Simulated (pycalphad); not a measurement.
# Effect of Mn content in Al-Fe-Mn

Source of the numbers: pycalphad with the COST 507 light-alloy database (1999); pressure 1 atm. These are 1990s assessments: newer ones move some temperatures and phases. Phase fractions are per mole of atoms.

| alloy | liquidus (K) | first solid | solidus (K) | phases at 800 K |
|---|---|---|---|---|
| Al-1.417Fe-2.927Mn (wt.%) | 987 | AL6MN | 929 | FCC_A1 0.85, AL6MN 0.15 |
| Al-1.396Fe-5.786Mn (wt.%) | 1030 | AL4MN | 931 | FCC_A1 0.75, AL6MN 0.25 |
| Al-1.356Fe-11.22Mn (wt.%) | 1109 | AL4MN | 931 | FCC_A1 0.54, AL6MN 0.46 |
| Al-1.318Fe-16.36Mn (wt.%) | 1157 | AL4MN | 931 | AL6MN 0.66, FCC_A1 0.34 |

Database names, with the compositions (at.%) that they take in these runs: AL6MN: Al 86 Mn 9-13 Fe 1-5; AL4MN: Al 80 Mn 18 Fe 1. FCC_A1 is fcc.
